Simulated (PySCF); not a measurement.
Gas-phase reaction: 2 S₂ + 3 CH ⇌ 2 CS₂ + CH₃

Energies from PySCF, thermal terms from the rigid-rotor harmonic-oscillator model, ideal gas at 1 bar. Table values come from the NASA 1993 polynomials. † marks an energy on the PBE0/def2-TZVP geometry and frequencies. Open shells (unrestricted): S₂ (multiplicity 3), CH (multiplicity 2, electronic degeneracy 4), CH₃ (multiplicity 2); the rest are closed-shell singlets. Spin-orbit splitting is ignored; it lowers the true energy and changes the entropy of CH. The harmonic model lacks anharmonicity and excited electronic states, which grow with temperature; levels with a mode under 35 cm⁻¹ are left out. The table's entry may be an old estimate for S₂, CH (not checked at source). Warning, spin contamination: CH (M06-2X/def2-TZVP†, PBE/def2-TZVP†, PBE0/def2-QZVP†, PBE0/def2-SVP†).

log10 K (1 bar standard state):

```tsv
T (K)	table	M06-2X/def2-TZVP†	PBE/def2-TZVP†	PBE0/def2-QZVP†	PBE0/def2-SVP†
500	156.6	157.0	165.9	158.3	163.9
800	91.1	91.4	96.9	92.2	95.7
1000	69.3	69.5	74.0	70.2	72.9
1200	54.8	54.9	58.6	55.5	57.8
2500	17.0	17.2	19.0	17.5	18.6
```
Ten kJ in ΔG° is worth 1.04 decades in K at 500 K and 0.21 at 2500 K.
